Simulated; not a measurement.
## What each level gives and costs: GaP (P1, 2 atoms in the cell)

```xyz
2
Lattice="0.0000 2.7258 2.7258 2.7258 0.0000 2.7258 2.7258 2.7258 0.0000" Properties=species:S:1:pos:R:3 pbc="T T T"
Ga    -0.0038     0.0045     0.0231
P      1.3667     1.3584     1.3398
```

Program: an electronic-structure code, PAW files made with PBE; each row names its functional.

Base settings: basis.ecutwfc = 30.9 Ry; kpoints.mp_grid.grid = 6 6 6; kpoints.mp_grid.shift = 0.5 0.5 0.5; hamiltonian.xc = hse06; hamiltonian.pseudopotentials = {kind: paw} (the program's default PAW files); scf.occupations.method = gaussian; scf.occupations.width = 0.0007 Ry.

Differences are taken from HSE06, a reference of convenience: it is no measurement, and no ranking of the functionals follows.

Core times come from one kind of shared machine and are given to one figure; runs under 30 s give none.

The starting cell comes from a database of computed structures (which also holds hypothetical and non-ambient phases and stackings), without a prior relaxation at this level. Its atoms were displaced at random from the sites of space group no. 216. The program's pressure includes its estimate of the finite-basis (Pulay) stress. Another mesh or the band path of this cell gives a smaller gap, so this value is not converged in the mesh.

```tsv
level	gap on the mesh less reference (eV)	pressure less reference (GPa)	core time / reference (rough)
PBE	-0.666	1.81	–
PBE0	0.666	-0.24	1
HSE06	0.000	0.00	1
```

Keys are those of the program.
